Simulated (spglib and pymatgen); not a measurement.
Space group Pm-3m (No. 221); a = 3.8550 Å, b = 3.8550 Å, c = 3.8550 Å, α = 90.00°, β = 90.00°, γ = 90.00°

```tsv
atom	site	symmetry	x	y	z
Cd	1a	m-3m	0.0000	0.0000	0.0000
Co	3c	4/mm.m	0.0000	0.5000	0.5000
N	1b	m-3m	0.5000	0.5000	0.5000
```

Question: List the strongest reflections for Cu Kα radiation (λ = 1.54184 Å).

Answer: Simulated powder pattern, Cu Kα, λ = 1.54184 Å (kinematic, ideal powder, no thermal factors, no anomalous dispersion; the 30 strongest lines at most, above 1 %, up to 2θ = 90°):

```csv
2θ (°),d (Å),I/Imax (%),hkl
23.07,3.855,5.4,(100)
32.86,2.726,14,(110)
40.53,2.226,100,(111)
47.15,1.928,56,(200)
53.12,1.724,2.8,(210)
58.66,1.574,4.9,(211)
68.89,1.363,33,(220)
73.73,1.285,1.5,(221)+(300)
78.45,1.219,2.1,(310)
83.10,1.162,33,(311)
87.69,1.113,11,(222)
```

Coordinates from mp-1017553 of the Materials Project (computed, not measured). Worked out with spglib and pymatgen to 0.01 Å.
